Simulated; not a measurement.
# Stack of ZrSi2P4 under honeycomb PAs, unshifted in a perpendicular field, part 3 of 4

Wanted: the out-of-plane response of the stack of ZrSi2P4 under honeycomb PAs, unshifted. A positive field points along +c.

Plane-wave DFT, PBE-D3(BJ), built-in PAW.

So far. Step 7 (Atoms held, field -0.2 V/Å): The dipole is -0.159 e·Å, -0.185 e·Å from its value without field.

### 8. Atoms held, field 0.35 V/Å

input.yaml

```yaml
crystal:
  lattice:
    - [3.5833583809, 0.0, 0.0]
    - [-1.7916791905, 3.1032793887, 0.0]
    - [0.0, 0.0, 30.9664113141]
  atoms:
    - { symbol: P, position: [0.0, 0.0, 0.2906374881] }
    - { symbol: Si, position: [0.3333333333, 0.6666666667, 0.322220815] }
    - { symbol: P, position: [0.3333333333, 0.6666666667, 0.3942168744] }
    - { symbol: Zr, position: [0.0, 0.0, 0.4439453141] }
    - { symbol: P, position: [0.3333333333, 0.6666666667, 0.4946047274] }
    - { symbol: Si, position: [0.3333333333, 0.6666666667, 0.5654386433] }
    - { symbol: P, position: [0.0, 0.0, 0.5974287746] }
    - { symbol: As, position: [0.6666666667, 0.3333333333, 0.6690487455] }
    - { symbol: P, position: [0.3333333333, 0.6666666667, 0.7093625119] }
kpoints:
  mp_grid: { grid: [18, 18, 1] }
  band_path:
    path: [[0, 0, 0], [0.5, 0, 0], [0.33333333, 0.33333333, 0], [0, 0, 0]]
    npoints: 16
hamiltonian:
  xc: pbe
  dispersion: d3bj
scf:
  occupations: { method: fermi_dirac, width: 0.02585 }
  convergence: { dr2_threshold: 1.0e-10 }
efield:
  axis: 3
  dipole_correction: true
  ramp_position: 0.9414
  ramp_width: 0.1173
  amplitude: 0.35
output:
  dos: { projected: true, e_range: [-6, 5] }
  bader: true
  write_potential: true
  write_density: true
  volumetric_format: npy
  elf: true
```

On the command line:

```console
$ dft run input.yaml --threads 4 --pin off --max-ram 6144MiB --backend cpu --events-out ev --progress --plain --runs-dir out
```

Numbers of over 12 decimals in the logs are rounded to 6 here.

Output:

```text
[...]
Crystal: 9 atoms, lattice volume = 344.352 Å³
Basis set: ecut = 420 eV, 6625 PW (Γ)
Bands: 39, of which v1, the nominal top of the filled ones, is band 30 counted from 1 (29 counted from 0)
Symmetry: 6 space group operations
[...]
k-points: 37 of 324 (time reversal used)
[...]
--- Bader charges: 9 sites ---
  site symbol  charge [e]  shift [e]
     0      P     -1.3032     0.0219
     1     Si      1.7996     0.0295
     2      P     -1.3677     0.0083
     3     Zr      1.6665     0.0013
     4      P     -1.3856     0.0097
     5     Si      1.8020     0.0310
     6      P     -1.2895     0.0219
     7     As      0.2400     0.0052
     8      P     -0.1621     0.0052
  estimated error of the sums over rays = 7.2e-4 e
[key lines of the parts left out:]
SCF converged after 14 iterations
Free energy (F): -14095.554110 eV
Fermi energy:    1.792411 eV
Dipole field:    D = 0.183709 V/Å  (p = 0.349600 e·Å, saw-weighted, corrected)
```

Elapsed: 30 s, on 4 threads of Intel Xeon 6975P-C (Granite Rapids), shared host; peak memory 1.1 GiB; 1.9 min of CPU time.

The dipole is 0.350 e·Å, 0.323 e·Å from its value without field.

### 9. Response, atoms held

This step: plane-wave DFT, PBE-D3(BJ), built-in PAW; response to a field along the normal, atoms held.

The dipoles give the slope, and the difference of two potentials shows where the field is screened.

Numbers from this step:

```yaml
equivalent_conductor_thickness_p_eps_0ae: 15.05 Å
distance_between_the_outer_atoms: 12.97 Å
```

Dipole of the cell against applied field:

```
applied field (V/Å)  dipole of the cell (e·Å)
             -0.200                    -0.159
             -0.100                   -0.0663
              0.000                    0.0262
              0.100                     0.119
              0.200                     0.211
              0.350                     0.350
```

Local field over the applied field, running mean. From the potentials at -0.1 and 0.1 V/Å; running mean over 2.5 Å. Table of local field over applied field by z:

| z (Å) | local field over applied field |
| --- | --- |
| 5 | 0.995 |
| 6 | 0.961 |
| 7 | 0.784 |
| 8 | 0.441 |
| 9 | 0.135 |
| 10 | 0.0721 |
| 11 | 0.0812 |
| 12 | 0.0451 |
| 13 | 0.0226 |
| 14 | 0.0163 |
| 15 | 0.00521 |
| 16 | 0.00495 |
| 17 | 0.00955 |
| 18 | 0.0106 |
| 19 | 0.0118 |
| 20 | 0.0102 |
| 21 | 0.0219 |
| 22 | 0.130 |
| 23 | 0.449 |
| 24 | 0.789 |
| 25 | 0.961 |
| 26 | 0.995 |

The induced electron density oscillates, so the rows of the table below give means over windows of 1 Å about each position, cut where the curve ends. Its maxima inside the range that stand out by 2 % of the span (Å: e/Å³ per V/Å): 8.0: 0.00358, 9.3: 8.4e-4, 11.0: 6.5e-4, 12.2: 7.3e-4, 13.9: 5.1e-4, 15.9: 2.6e-5, 17.6: 2.5e-4, 19.2: 4.6e-5, 20.6: 7.9e-4, 22.1: -3.5e-4. Its minima: 8.9: 5.9e-4, 10.2: -0.00146, 11.6: 3.2e-4, 13.2: -8.6e-4, 15.3: -1.7e-4, 16.8: -1.9e-4, 18.4: -1.7e-4, 19.9: -3.4e-4, 21.5: -9.5e-4, 22.9: -0.00362.

Electrons, planar mean, per unit field. Table of induced electron density by z; means over each step:

z (Å), induced electron density (e/Å³ per V/Å) and a bar from the least value:
```
        5    0.00002 ###############
        6    0.00022 ################
        7    0.00139 ######################
        8    0.00306 ##############################
        9    0.00085 ###################
       10   -0.00079 ###########
       11    0.00036 #################
       12    0.00051 ##################
       13   -0.00044 #############
       14    0.00034 #################
       15   -0.00001 ###############
       16   -0.00004 ###############
       17   -0.00003 ###############
       18    0.00004 ###############
       19   -0.00002 ###############
       20   -0.00008 ###############
       21    0.00009 ################
       22   -0.00078 ###########
       23   -0.00312 
       24   -0.00133 #########
       25   -0.00022 ##############
       26   -0.00003 ###############
```

By hand: between -0.1 and 0.1 V/Å the dipole changes by 0.1850 e·Å, a slope of 0.9249 e·Å²/V. A perfect conductor of thickness t has p = ε₀AEt, so t = 180.95 × 0.9249 / 11.120 = 15.05 Å (e/ε₀ = 180.95 V·Å, A in Å²).

The induced dipole is that of a conductor 15.05 Å thick.

### 10. Field on, atoms free, field 0.1 V/Å

This step: plane-wave DFT, PBE-D3(BJ), built-in PAW.

Now the atoms may follow the field. A weak field makes forces of meV/Å to tens of meV/Å, so the force tolerance is set well below the usual one.

input.yaml, the sections that differ from step 8:

```yaml
kpoints:
  mp_grid: { grid: [12, 12, 1] }
efield:
  axis: 3
  dipole_correction: true
  ramp_position: 0.9603
  ramp_width: 0.0794
  amplitude: 0.1
relax:
  f_tol: 0.001
  max_steps: 60
output:
  write_potential: true
  write_density: true
  volumetric_format: npy
# crystal, hamiltonian, scf: as in step 8
```

Output:

```text
[...]
Crystal: 9 atoms, lattice volume = 344.352 Å³
Basis set: ecut = 420 eV, 6625 PW (Γ), exchange–correlation on 48×48×432 points (8 copies of the dense FFT grid, shifted against one another)
Bands: 39, of which v1, the nominal top of the filled ones, is band 30 counted from 1 (29 counted from 0)
Symmetry: 6 space group operations
[...]
k-points: 19 of 144 (time reversal used)
[...]
SCF iter   1: F=—  HF=-14097.620817 eV  |F-HF|=—  |Δ(HF+E_count)|=         —  Δρ=3.22e-2  dr2=4.60e1  ethr=3.10e-3  p=0.094 e·Å  D=4.93e-2 V/Å  ΔV_dip=-1.53 eV  dr2_dipole=1.29e1  V_vac-E_F(+/−)=7.54/6.28 eV  ⟨swp⟩=9.4  Hψ=4212  notcnv=0
[...]
SCF iter  16: F=-14095.500634 eV  HF=-14095.500634 eV  |F-HF|=1.53e-10  |Δ(HF+E_count)|=  2.38e-10  Δρ=7.48e-8  dr2=7.90e-11  ethr=1.00e-12  p=0.117 e·Å  D=6.13e-2 V/Å  ΔV_dip=-1.90 eV  dr2_dipole=1.62e-13  V_vac-E_F(+/−)=5.56/4.67 eV  ⟨swp⟩=6.2  Hψ=4235  notcnv=0
SCF 1 converged in 16 iterations: F = -14095.500634 eV  dr2 = 7.90e-11
[...]
relax step   1: F+E_penalty+E_count = -14095.50063389 eV  Δ(F+E_penalty+E_count) = +0.000e0 eV  max|allowed force component| = 2.013e-2 eV/Å  Δτ_max = 0.0000 Å  (16 SCF iters, accepted)
[...]
SCF iter   8: F=-14095.500651 eV  HF=-14095.500651 eV  |F-HF|=9.64e-10  |Δ(HF+E_count)|=   2.84e-9  Δρ=1.35e-7  dr2=6.27e-11  ethr=1.00e-12  p=0.117 e·Å  D=6.14e-2 V/Å  ΔV_dip=-1.90 eV  dr2_dipole=1.90e-13  V_vac-E_F(+/−)=5.56/4.67 eV  ⟨swp⟩=8.0  Hψ=4253  notcnv=0
SCF 2 converged in 8 iterations: F = -14095.500651 eV  dr2 = 6.27e-11
relax step   2: F+E_penalty+E_count = -14095.50065108 eV  Δ(F+E_penalty+E_count) = -1.719e-5 eV  max|allowed force component| = 6.441e-3 eV/Å  Δτ_max = 0.0036 Å  (8 SCF iters, accepted)
SCF iter   1: F=—  HF=-14095.500502 eV  |F-HF|=—  |Δ(HF+E_count)|=         —  Δρ=2.99e-5  dr2=4.81e-6  ethr=2.91e-8  p=0.117 e·Å  D=6.14e-2 V/Å  ΔV_dip=-1.90 eV  dr2_dipole=8.53e-7  V_vac-E_F(+/−)=5.56/4.67 eV  ⟨swp⟩=3.5  Hψ=1746  notcnv=0  defer=53
[...]
SCF iter   7: F=-14095.500653 eV  HF=-14095.500653 eV  |F-HF|=1.03e-9  |Δ(HF+E_count)|=   1.41e-9  Δρ=1.37e-7  dr2=9.66e-11  ethr=1.00e-12  p=0.117 e·Å  D=6.15e-2 V/Å  ΔV_dip=-1.90 eV  dr2_dipole=6.12e-13  V_vac-E_F(+/−)=5.56/4.68 eV  ⟨swp⟩=8.0  Hψ=4189  notcnv=0
SCF 3 converged in 7 iterations: F = -14095.500653 eV  dr2 = 9.66e-11
relax step   3: F+E_penalty+E_count = -14095.50065347 eV  Δ(F+E_penalty+E_count) = -2.393e-6 eV  max|allowed force component| = 5.300e-4 eV/Å  Δτ_max = 0.0007 Å  (7 SCF iters, accepted)
[...]
the band table was solved once a step of the walk had ended and its energy, with any forces and stress, was formed, with the checks that follow a solve (4185 applications of the Hamiltonian). They found nothing against the state; the energy, forces and stress were not computed again (output.eigenvalues in the input reference)
[...]
SCF converged after 7 iterations
Free energy (F): -14095.500653 eV
[...]
Internal energy: -14095.498374 eV  (E = F + TS)
E sigma→0 (E₀):  -14095.499514 eV
Entropy (-TS):   -0.002279 eV (-0.253 meV/atom)
Fermi energy:    1.768606 eV
Dipole field:    D = 0.061483 V/Å  (p = 0.117002 e·Å, saw-weighted, corrected)
Work function:   not extracted (applied field tilts the vacuum); planar V_es + V_field profile in the machine report
[...]
--- Forces (eV/Å), atoms counted from 1 ---
  atom   1  P      0.00000000    -0.00000000    -0.00017137
  atom   2  Si    -0.00000000     0.00000000     0.00008727
  atom   3  P      0.00000000     0.00000000    -0.00052937
  atom   4  Zr     0.00000000    -0.00000000     0.00046953
  atom   5  P      0.00000000    -0.00000000     0.00000949
  atom   6  Si    -0.00000000     0.00000000     0.00021966
  atom   7  P      0.00000000     0.00000000    -0.00017440
  atom   8  As     0.00000000    -0.00000000    -0.00020881
  atom   9  P      0.00000000    -0.00000000     0.00030320
  max |Σ_I F_I| component: 5.19e-6 eV/Å
--- Band table (eV; the first three rows and the last of 19) ---
  k-point 0: bands = [... 26 lower, 0.5276, 1.5906, 1.5906, 1.7722, 2.2884, 3.4034, 3.6114, 3.6114, ... 5 higher]
  k-point 1: bands = [... 26 lower, 0.5461, 1.4031, 1.4594, 1.9266, 2.4311, 3.3040, 3.8352, 4.0273, ... 5 higher]
  k-point 2: bands = [... 26 lower, 0.7316, 0.9097, 1.1428, 1.6120, 2.1953, 3.3375, 3.8864, 3.9430, ... 5 higher]
  k-point 18: bands = [... 26 lower, -0.8286, -0.6752, 0.0125, 1.0153, 2.9187, 3.5426, 3.8058, 4.0884, ... 5 higher]
--- Relaxed structure (3 steps of the walk, 3 accepted, 0 SCFs on fresh bases) ---
  F+E_penalty+E_count = -14095.50065347 eV   max|allowed force component| = 5.300e-4 eV/Å
  atoms:
    - { symbol: P, position: [-8.223874256362969e-17, 1.4391779949442987e-17, 0.290669] }
    - { symbol: Si, position: [0.333333, 0.666667, 0.322276] }
    - { symbol: P, position: [0.333333, 0.666667, 0.394230] }
    - { symbol: Zr, position: [-8.223874256362969e-17, 1.4391779949442987e-17, 0.443975] }
    - { symbol: P, position: [0.333333, 0.666667, 0.494618] }
    - { symbol: Si, position: [0.333333, 0.666667, 0.565461] }
    - { symbol: P, position: [-8.223874256362969e-17, 1.4391779949442987e-17, 0.597438] }
    - { symbol: As, position: [0.666667, 0.333333, 0.668968] }
    - { symbol: P, position: [0.333333, 0.666667, 0.709268] }
```

Elapsed: 10 s, on 4 threads; peak memory 0.83 GiB; 38 s of CPU time.

No atom moved by 0.005 Å in the relaxation.

This step gave:

- energy at zero smearing: -14095.4995 eV
- dipole along the normal: 0.1170 e·Å

The relaxation took 3 steps and lowered the energy by 2.0e-5 eV; the largest force on the free atoms ends at 5.3e-4 eV/Å.

The dipole is 0.117 e·Å, 0.0908 e·Å from its value without field.

### 11. Relaxing in the field, field -0.1 V/Å

The opposite sign, again from the field-free geometry; the difference of the two cancels what relaxes without a field.

input.yaml: that of step 10 with these lines changed.

```diff
@@ -28,3 +28,3 @@
   ramp_width: 0.0794
-  amplitude: 0.1
+  amplitude: -0.1
 relax:
```

Output:

```text
[...]
Crystal: 9 atoms, lattice volume = 344.352 Å³
Basis set: ecut = 420 eV, 6625 PW (Γ), exchange–correlation on 48×48×432 points (8 copies of the dense FFT grid, shifted against one another)
Bands: 39, of which v1, the nominal top of the filled ones, is band 30 counted from 1 (29 counted from 0)
Symmetry: 6 space group operations
[...]
- { symbol: P, position: [0.333333, 0.666667, 0.394258] }
    - { symbol: Zr, position: [-8.223874256362968e-17, 1.439177994944299e-17, 0.443963] }
    - { symbol: P, position: [0.333333, 0.666667, 0.494646] }
    - { symbol: Si, position: [0.333333, 0.666667, 0.565458] }
    - { symbol: P, position: [-8.223874256362969e-17, 1.4391779949442987e-17, 0.597461] }
    - { symbol: As, position: [0.666667, 0.333333, 0.668964] }
    - { symbol: P, position: [0.333333, 0.666667, 0.709273] }
[key lines of the parts left out:]
SCF converged after 7 iterations
Free energy (F): -14095.495686 eV
Fermi energy:    1.765879 eV
Dipole field:    D = -0.035412 V/Å  (p = -0.067390 e·Å, saw-weighted, corrected)
```

Elapsed: 12 s, on 4 threads; peak memory 0.84 GiB.

No atom moved by 0.005 Å in the relaxation.

This step gave:

| Property | Result |
| --- | --- |
| energy at zero smearing | -14095.4945 eV |
| dipole along the normal | -0.06739 e·Å |

The relaxation took 4 steps and lowered the energy by 2.4e-5 eV; the largest force on the free atoms ends at 1.1e-4 eV/Å.

The dipole is -0.0674 e·Å, -0.0936 e·Å from its value without field.

### 12. Response, atoms relaxed

This step: plane-wave DFT, PBE-D3(BJ), built-in PAW; response to a field along the normal, atoms relaxed.

The same analysis on the two relaxed runs holds the ionic part too; their mesh is coarser, so small differences from the held value can come from that.

Numbers from this step:

```yaml
equivalent_conductor_thickness_p_eps_0ae: 15.00 Å
distance_between_the_outer_atoms: 12.96 Å
```

The dipole of the cell by applied field:

| applied field (V/Å) | dipole of the cell (e·Å) |
| --- | --- |
| -0.1000 | -0.0674 |
| 0.1000 | 0.117 |

Local field over the applied field, running mean. From the potentials at -0.1 and 0.1 V/Å; running mean over 2.5 Å. Local field over applied field against z:

```
z (Å)  local field over applied field
    5                           0.995
    6                           0.962
    7                           0.794
    8                           0.484
    9                          0.0966
   10                          0.0213
   11                          0.0394
   12                          0.0953
   13                          0.0279
   14                         -0.0255
   15                          0.0222
   16                          0.0539
   17                         -0.0106
   18                          0.0448
   19                          0.0431
   20                         -7.0e-4
   21                          0.0208
   22                           0.134
   23                           0.456
   24                           0.786
   25                           0.961
   26                           0.995
```

[end of part 3 of 4]

[Logs are printed without paths, hosts, clocks, repeated set-up lines and the standing remarks that a program may print on its own settings, such as how far it seeks lower states.]

[Hosts, paths, dates, database ids (printed as entryN), source tags and the programs' standing remarks are cut or masked in the printed files.]

[Maps of the electrostatic potential energy from the program leave out the sawtooth potential of an applied field or a dipole correction, so their vacuum need not be flat; planar profiles and work functions include it.]
